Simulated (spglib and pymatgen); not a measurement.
## Dy4(Al8Pd3)3: one structure

Space group P-1 (No. 2); a = b = 7.499 Å, c = 13.096 Å, α = 79.05°, β = 84.55°, γ = 60.14°

| atom | site | symmetry | x | y | z |
|---|---|---|---|---|---|
| Dy | 2i | 1 | 0.1682 | 0.4381 | 0.1915 |
| Dy | 2i | 1 | 0.4983 | 0.7681 | 0.1915 |
| Al | 2i | 1 | 0.8336 | 0.4817 | 0.0549 |
| Al | 2i | 1 | 0.8331 | 0.0208 | 0.4385 |
| Al | 2i | 1 | 0.1667 | 0.3536 | 0.4403 |
| Al | 2i | 1 | 0.1653 | 0.6179 | 0.6702 |
| Al | 2i | 1 | 0.5072 | 0.0562 | 0.3295 |
| Al | 2i | 1 | 0.1593 | 0.7311 | 0.3310 |
| Al | 2i | 1 | 0.5003 | 0.1481 | 0.0549 |
| Al | 2i | 1 | 0.1669 | 0.8183 | 0.0444 |
| Al | 2i | 1 | 0.4997 | 0.3135 | 0.5596 |
| Al | 2i | 1 | 0.1639 | 0.1021 | 0.8163 |
| Al | 2i | 1 | 0.6309 | 0.3074 | 0.1852 |
| Al | 2i | 1 | 0.0414 | 0.1029 | 0.1838 |
| Pd | 2i | 1 | 0.4925 | 0.3872 | 0.3619 |
| Pd | 2i | 1 | 0.1718 | 0.1718 | 0.0000 |
| Pd | 2i | 1 | 0.1667 | 0.2951 | 0.6381 |
| Pd | 2i | 1 | 0.1747 | 0.0464 | 0.3622 |
| Pd | 1e | -1 | 0.5000 | 0.5000 | 0.0000 |

Primitive lattice vectors (Å):
```
 7.4989   0.0000   0.0000
 3.7334   6.5041   0.0000
 1.2445   2.1543  12.8580
```

Problem. Give the reciprocal lattice vectors (with 2π) and the volume of the Brillouin zone.

Solution. rows in 1/Å:
```
 0.8379  -0.4809  -0.0005
 0.0000   0.9660  -0.1619
 0.0000   0.0000   0.4887
```

Zone volume 0.3955 Å⁻³.

Problem. How many irreducible k-points remain of a Γ-centred 8×8×4 mesh, with time reversal?

Solution. 132 of 256.

Coordinates from mp-1212879 of the Materials Project (computed, not measured). (spglib and pymatgen; tolerance 0.01 Å.)
